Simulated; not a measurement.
Unnamed-code run on Pt₃Ti (P4mm, 4 atoms in the cell): self-consistent single point.

Method of the run: PBE (plane waves, PAW; the unnamed code).

The change in words: lattice scaled by 0.98; kpoints.mp_grid.grid: 8 8 8 → 9 9 9. Reference geometry:
```
Pt3Ti
1.0
    3.93960     0.00000     0.00000
    0.00000     3.93960     0.00000
    0.00000     0.00000     3.93960
Ti Pt
1 3
Direct
  0.00000   0.00000   0.01269
  0.00000   0.50000   0.50000
  0.50000   0.00000   0.50000
  0.50000   0.50000   0.00000
```

Reference input (self-consistent single point, DFT, PBE, plane waves, default PAW files): basis.ecutwfc = 420 eV; kpoints.mp_grid.grid = 8 8 8; hamiltonian.xc = pbe; hamiltonian.pseudopotentials = {kind: paw} (the program's default PAW files); scf.occupations.method = gaussian; scf.occupations.width = 0.1 eV. This run's input differs from it in these lines:

Input for the unnamed code:
```diff
@@ -2,5 +2,5 @@
   lattice:
-    - [3.939600, 0.000000, 0.000000]
-    - [0.000000, 3.939600, 0.000000]
-    - [0.000000, 0.000000, 3.939600]
+    - [3.860808, 0.000000, 0.000000]
+    - [0.000000, 3.860808, 0.000000]
+    - [0.000000, 0.000000, 3.860808]
   atoms:
@@ -13,3 +13,3 @@
 kpoints:
-  mp_grid: { grid: [8, 8, 8] }
+  mp_grid: { grid: [9, 9, 9] }
 hamiltonian:
```

Log, with long lists cut:

```
SCF iter   1: F=—  HF=-40071.938931 eV  |F-HF|=—  |Δ(HF+E_count)|=         —  Δρ=1.66e-2  dr2=2.46e-1  ethr=1.77e-3  ⟨swp⟩=5.1  Hψ=9705  notcnv=0
all-band conjugate gradients solve this SCF's bands
preconditioner: auto → Kerker (q_TF=auto, 2.791 Å⁻¹)
SCF iter   2: F=—  HF=-40071.925790 eV  |F-HF|=—  |Δ(HF+E_count)|=   1.31e-2  Δρ=8.71e-3  dr2=7.41e-2  ethr=3.72e-4  ⟨swp⟩=2.0  Hψ=3911  notcnv=0  defer=27
SCF iter   3: F=—  HF=-40071.919576 eV  |F-HF|=—  |Δ(HF+E_count)|=   6.21e-3  Δρ=9.12e-4  dr2=4.16e-4  ethr=1.12e-4  ⟨swp⟩=2.0  Hψ=3185  notcnv=0  defer=27
SCF iter   4: F=—  HF=-40071.919587 eV  |F-HF|=—  |Δ(HF+E_count)|=   1.07e-5  Δρ=1.75e-4  dr2=2.60e-5  ethr=6.31e-7  ⟨swp⟩=2.0  Hψ=4114  notcnv=0  defer=27
SCF iter   5: F=—  HF=-40071.919592 eV  |F-HF|=—  |Δ(HF+E_count)|=   4.93e-6  Δρ=3.31e-5  dr2=4.83e-7  ethr=3.94e-8  ⟨swp⟩=1.3  Hψ=2945  notcnv=0  defer=33
SCF iter   6: F=-40071.919592 eV  HF=-40071.919592 eV  |F-HF|=3.50e-8  |Δ(HF+E_count)|=   2.68e-9  Δρ=8.60e-6  dr2=6.03e-8  ethr=1.52e-10  ⟨swp⟩=7.9  Hψ=11471  notcnv=0
SCF 1 converged in 6 iterations: F = -40071.919592 eV  dr2 = 6.03e-8
Free energy (F): -40071.919592 eV
Internal energy: -40071.913497 eV  (E = F + TS)
E sigma→0 (E₀):  -40071.916544 eV
Entropy (-TS):   -0.006095 eV (-1.524 meV/atom)
Fermi energy:    23.444243 eV
--- Forces (eV/Å), atoms counted from 1 ---
  atom   1  Ti    -0.00000000     0.00000000    -0.31060203
  atom   2  Pt     0.00000000     0.00000000     0.13372101
  atom   3  Pt     0.00000000     0.00000000     0.13372101
  atom   4  Pt     0.00000000     0.00000000     0.04319381
--- Stress (GPa, compression-positive) ---
       18.782783       0.000000       0.000000
        0.000000      18.782783       0.000000
        0.000000       0.000000      18.822178
  P = ⅓ Tr σ = 18.7959 GPa (187.959 kbar)
  The stress holds the Pulay correction. Without it, at fixed plane waves, as pw.x and ABINIT print it: P = 18.7213 GPa
```

The run converged in 6 iterations. Against the reference run the free energy goes up by 53.8 meV/atom, the pressure goes from 1.66 to 18.80 GPa and the largest force goes from 0.197 to 0.311 eV/Å.

The starting cell has typed, rounded lattice constants, without a prior relaxation at this level. Its lattice was rescaled by up to half a per cent. One atom was moved a little off its site on purpose. For this run, on top of that: lattice scaled by 0.98. Spin polarisation is off. With a pressure of about 19 GPa the cell is away from its equilibrium volume at this level. The unnamed code's pressure includes its estimate of the finite-basis (Pulay) stress.
